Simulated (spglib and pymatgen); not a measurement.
The cell below is in an arbitrary setting: basis, origin, orientation and order of atoms are not standard.

```
CELL_PARAMETERS angstrom
     -7.26797     8.49437    -5.68490
      0.00000     8.49437     0.00000
      0.00000    -8.49437    -5.68490
ATOMIC_POSITIONS crystal
  Mn 0.24207 0.20892 0.70001
  Mn 0.24207 0.71796 0.20905
  Mn 0.65365 0.98979 0.04295
  Mn 0.33049 0.13611 0.36611
  Mn 0.74207 0.70892 0.20001
  Mn 0.15365 0.79077 0.54295
  Mn 0.74207 0.21796 0.70905
  Mn 0.83049 0.93709 0.86611
  O  0.08879 0.33611 0.60781
  O  0.84680 0.30314 0.10533
  O  0.90474 0.69369 0.29186
  O  0.58879 0.70389 0.10781
  O  0.13734 0.22206 0.81479
  O  0.34680 0.70482 0.09427
  O  0.74207 0.19100 0.18209
  O  0.40474 0.08251 0.79186
  O  0.57940 0.23319 0.61720
  O  0.13734 0.71100 0.30373
  O  0.24207 0.69100 0.68209
  O  0.07940 0.84437 0.11720
  O  0.63734 0.13480 0.31479
  O  0.39535 0.59077 0.30125
  O  0.34680 0.21588 0.60533
  O  0.89535 0.22299 0.80125
  O  0.84680 0.79208 0.59427
  O  0.74207 0.73588 0.72697
  O  0.24207 0.23588 0.22697
  O  0.63734 0.62374 0.80373
  Tb 0.37961 0.85977 0.81699
  Tb 0.87961 0.01695 0.31699
  Tb 0.10453 0.06711 0.09207
  Tb 0.60453 0.90993 0.59207
```

Problem. Reduce this cell to its standard setting and name the space group.

Solution. Orthorhombic, point group mmm, Pearson symbol oP32; the primitive cell holds 32 atoms. Sites, in one of the equivalent choices of origin:

Space group Pbam (No. 55); a = 7.2680 Å, b = 8.4944 Å, c = 5.6849 Å, α = β = γ = 90.00°

| atom | site | symmetry | x | y | z |
|---|---|---|---|---|---|
| Tb | 4g | ..m | 0.1375 | 0.1714 | 0.0000 |
| Mn | 4h | ..m | 0.4116 | 0.3495 | 0.5000 |
| Mn | 4f | ..2 | 0.0000 | 0.5000 | 0.2545 |
| O | 8i | 1 | 0.3953 | 0.2064 | 0.2445 |
| O | 4h | ..m | 0.1533 | 0.4339 | 0.5000 |
| O | 4e | ..2 | 0.0000 | 0.0000 | 0.2724 |
| O | 4g | ..m | 0.1627 | 0.4444 | 0.0000 |

Coordinates from mp-18525 of the Materials Project (computed, not measured). Worked out with spglib and pymatgen to 0.01 Å.
